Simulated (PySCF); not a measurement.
Gas-phase reaction: 2 InH + F2 ⇌ 2 InF + 2 H

Energies from PySCF (xtb for GFN2), thermal terms from the rigid-rotor harmonic-oscillator model, ideal gas at 1 bar. † marks an energy on the PBE0/def2-TZVP geometry and frequencies; other levels use their own. CCSD(T) freezes the core. Open shells (unrestricted): H (multiplicity 2); the rest are closed-shell singlets. GFN2 has no spin-polarisation term. B3LYP is the form with VWN-RPA correlation. In: scalar-relativistic def2 core potential, no spin-orbit coupling. InH: computed as isolated molecules; such fragments, hydroxides, amides, oligomers or adducts are transient or little studied in the gas. CCSD(T) isn't extrapolated to the basis-set limit; its ΔH°(298 K) is -372.1 kJ in def2-SVP and -387.1 kJ in def2-TZVPP. The harmonic model lacks anharmonicity and excited electronic states, which grow with temperature; levels with a mode under 35 cm⁻¹ are left out.

ΔH° and ΔS° at 298 K: B3LYP/def2-TZVP† -392 kJ, 85 J/K; BLYP/def2-TZVP† -387 kJ, 85 J/K; CCSD(T)/def2-TZVPP† -387 kJ, 85 J/K; GFN2-xTB -363 kJ, 87 J/K; HF/def2-TZVP† -508 kJ, 85 J/K; PBE0/def2-TZVP -404 kJ, 85 J/K.

Question: With the heat capacities included, give log10 K (1 bar) at 1000, 1400, 1600, 1800, 2000 K from B3LYP/def2-TZVP†, BLYP/def2-TZVP†, CCSD(T)/def2-TZVPP†, GFN2-xTB, HF/def2-TZVP†, PBE0/def2-TZVP.

Answer: 
```
T (K)  B3LYP/def2-TZVP†  BLYP/def2-TZVP†  CCSD(T)/def2-TZVPP†  GFN2-xTB  HF/def2-TZVP†  PBE0/def2-TZVP
-----  ----------------  ---------------  -------------------  --------  -------------  --------------
1000               25.4             25.1                 25.1      23.9           31.5            26.0
1400               19.7             19.5                 19.5      18.6           24.1            20.2
1600               17.9             17.8                 17.8      17.0           21.8            18.3
1800               16.6             16.5                 16.5      15.7           20.0            16.9
2000               15.5             15.4                 15.4      14.7           18.5            15.8
```
